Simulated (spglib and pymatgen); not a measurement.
A powder of Na3Cd is tetragonal.

Simulated powder pattern, Cu Kα1, λ = 1.54056 Å (kinematic, ideal powder, no thermal factors, no anomalous dispersion; the 18 strongest lines at most, above 1 %, up to 2θ = 90°):

| 2θ (°) | I/Imax (%) |
|---|---|
| 19.94 | 73 |
| 20.30 | 18 |
| 24.33 | 23 |
| 31.89 | 100 |
| 34.68 | 40 |
| 35.33 | 17 |
| 40.32 | 24 |
| 40.51 | 12 |
| 41.27 | 12 |
| 48.49 | 6.9 |
| 49.86 | 14 |
| 50.34 | 12 |
| 54.97 | 20 |
| 60.41 | 29 |
| 65.98 | 5.4 |
| 66.65 | 10 |
| 69.37 | 9.2 |
| 82.04 | 5.5 |

What lattice and cell parameters give these lines?

Centring I, a = b = 5.169 Å, c = 8.743 Å, α = β = γ = 90.00°. Lines: 19.94° (101), 20.30° (002), 24.33° (110), 31.89° (112), 34.68° (200), 35.33° (103), 40.32° (211), 40.51° (202), 41.27° (004), 48.49° (114), 49.86° (220), 50.34° (213), 54.97° (204), 60.41° (312), 65.98° (321), 66.65° (224), 69.37° (116), 82.04° (332). The structure behind the pattern has space group I4/mmm (No. 139); the lines alone need not fix it.

Structure: Materials Project mp-1186031, relaxed with DFT. (spglib and pymatgen; tolerance 0.01 Å.)
